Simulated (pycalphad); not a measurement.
All values are pycalphad results on the COST 507 light-alloy database (1999) (1 atm), not direct measurements. The database dates from 1999; later assessments differ in places, in temperatures and in the compounds included. Diffusion is slow at the low end, where real alloys seldom reach equilibrium.

**Question.** How does the equilibrium phase assembly of Mo-2.927Ti (wt.%) change on cooling from 3100 K to 500 K?

**Answer.** 
| T (K) | phases above | phases below |
|---|---|---|
| 2855.8 | liquid | bcc + liquid |
| 2832.2 | bcc + liquid | bcc |
Changes were sought between steps of 100 K, so a narrower field can be missed.
